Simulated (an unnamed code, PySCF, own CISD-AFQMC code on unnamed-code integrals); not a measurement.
H2BO, SMILES `B[O+]` (excited triplet) (charge 1, multiplicity 3). This triplet is an excited state, 2.14 eV above the relaxed singlet at the level B3LYP-D3(BJ)/def2-TZVP (PySCF).

Z-matrix (Å, degrees):
```
B
O 1 1.3814
H 1 1.2309 2 122.68
H 1 1.2309 3 114.65 2 -180.00
```
Charge +1, spin multiplicity 3.

Frozen-core correlation energies in cc-pVTZ at a geometry from B3LYP-D3(BJ)/def2-TZVP, on an HF energy of -100.30805 Ha (<S^2> = 2.03). Wave-function levels are from the unnamed code, the walk from an own CISD-AFQMC code on the unnamed code integrals (time step 0.005/Ha, trial state from CCSD amplitudes, largest double 0.06).

| level | correlation energy (mHa) |
|---|---|
| MP2 | -240.2 |
| CCSD | -280.2 |
| CCSD(T) | -288.8 |

Q: What correlation energy does phaseless AFQMC give, and where does it lie among these levels?

A: -289.8 ± 0.2 mHa (one standard error). AFQMC minus each level: MP2 -49.5 mHa, CCSD -9.5 mHa, CCSD(T) -1.0 mHa.
